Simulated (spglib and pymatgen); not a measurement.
## EuCd structure problem

```yaml
crystal:
  lattice:
    - [3.91685, 0.00000, 0.00000]
    - [0.00000, 3.91685, 0.00000]
    - [0.00000, 0.00000, 3.91685]
  atoms:
    - { symbol: Eu, position: [0.50000, 0.50000, 0.50000] }
    - { symbol: Cd, position: [0.00000, 0.00000, 0.00000] }
```

**Question.** Write the same structure as an XYZ file.

**Answer.** 
```xyz
2
Lattice="3.9169 0.0000 0.0000 0.0000 3.9169 0.0000 0.0000 0.0000 3.9169" Properties=species:S:1:pos:R:3 pbc="T T T"
Eu     1.9584     1.9584     1.9584
Cd     0.0000     0.0000     0.0000
```

Coordinates from mp-580236 of the Materials Project (computed, not measured). Worked out with spglib and pymatgen to 0.01 Å.
